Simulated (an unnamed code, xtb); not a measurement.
Species: CH3N (charge 0, singlet). SMILES: C=N

Atoms: C1, N2, H3, H4, H5. Bonds: C1-N2, C1-H3, C1-H4, N2-H5.

Optimised bond lengths (Å) and angles (degrees) at several levels: GFN2-xTB with xtb; HF/def2-TZVP with the unnamed code; PBE/def2-TZVP with the unnamed code; r2SCAN/def2-TZVP with the unnamed code; B3LYP-D3(BJ)/def2-TZVP with the unnamed code.

```csv
coordinate,GFN2-xTB,HF/def2-TZVP,PBE/def2-TZVP,r2SCAN/def2-TZVP,B3LYP-D3(BJ)/def2-TZVP
C1-N2,1.248,1.246,1.273,1.265,1.263
C1-H3,1.084,1.080,1.100,1.092,1.090
C1-H4,1.096,1.084,1.105,1.098,1.095
N2-H5,1.020,1.004,1.032,1.023,1.022
N2-C1-H3,117.7,119.4,118.6,118.7,118.9
N2-C1-H4,126.6,124.2,125.3,125.1,124.9
```
